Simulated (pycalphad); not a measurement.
CALPHAD calculation (pycalphad, COST 507 light-alloy database (1999)), 1 atm. The data set is of 1999 and partly superseded. Amounts are mole fractions of atoms.

Q: Give the equilibrium state of Al-0.29Cu (at.%) at 327 °C.

A: fcc, fraction 1.000, with 0.28 Cu at.%; ALCU_THETA, fraction 0.000, with 33.1 Cu at.%.

Q: Give the equilibrium state of Al-0.29Cu (at.%) at 652 °C.

A: 
```
T = 925.00 K, P = 101325 Pa, N = 1 mol of atoms
G = -37552 J/mol, H = 19086 J/mol, S = 61.23 J/(mol K)  (SER reference)
chemical potentials (J/mol): Al -37352, Cu -106263
phase             fraction      x(Al)      x(Cu)
FCC_A1              0.8774     0.9986     0.0014
LIQUID              0.1226     0.9860     0.0140
```

Database names, with the compositions (at.%) that they take in these runs: ALCU_THETA: Al 67 Cu 33. FCC_A1 is fcc.
